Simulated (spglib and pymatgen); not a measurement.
Space group I4/mmm (No. 139); a = 4.067 Å, b = 4.067 Å, c = 20.825 Å, α = 90.00°, β = 90.00°, γ = 90.00°

| atom | site | symmetry | x | y | z |
|---|---|---|---|---|---|
| K | 4e | 4mm | 0.0000 | 0.0000 | 0.3166 |
| K | 2b | 4/mmm | 0.0000 | 0.0000 | 0.5000 |
| Co | 4e | 4mm | 0.0000 | 0.0000 | 0.0960 |
| F | 8g | 2mm. | 0.0000 | 0.5000 | 0.0948 |
| F | 4e | 4mm | 0.0000 | 0.0000 | 0.1916 |
| F | 2a | 4/mmm | 0.0000 | 0.0000 | 0.0000 |

Problem. Expand the sites to the full conventional cell.

Solution. 24 atoms, in fractional coordinates:

| atom | x | y | z |
|---|---|---|---|
| K | 0.0000 | 0.0000 | 0.3166 |
| K | 0.0000 | 0.0000 | 0.6834 |
| K | 0.5000 | 0.5000 | 0.1834 |
| K | 0.5000 | 0.5000 | 0.8166 |
| K | 0.0000 | 0.0000 | 0.5000 |
| K | 0.5000 | 0.5000 | 0.0000 |
| Co | 0.0000 | 0.0000 | 0.0960 |
| Co | 0.0000 | 0.0000 | 0.9040 |
| Co | 0.5000 | 0.5000 | 0.4040 |
| Co | 0.5000 | 0.5000 | 0.5960 |
| F | 0.0000 | 0.5000 | 0.0948 |
| F | 0.0000 | 0.5000 | 0.4052 |
| F | 0.0000 | 0.5000 | 0.5948 |
| F | 0.0000 | 0.5000 | 0.9052 |
| F | 0.5000 | 0.0000 | 0.0948 |
| F | 0.5000 | 0.0000 | 0.4052 |
| F | 0.5000 | 0.0000 | 0.5948 |
| F | 0.5000 | 0.0000 | 0.9052 |
| F | 0.0000 | 0.0000 | 0.1916 |
| F | 0.0000 | 0.0000 | 0.8084 |
| F | 0.5000 | 0.5000 | 0.3084 |
| F | 0.5000 | 0.5000 | 0.6916 |
| F | 0.0000 | 0.0000 | 0.0000 |
| F | 0.5000 | 0.5000 | 0.5000 |

The structure is the DFT-relaxed one (GGA, GGA+U or r2SCAN) of Materials Project entry mp-555101. (spglib and pymatgen; tolerance 0.01 Å.)
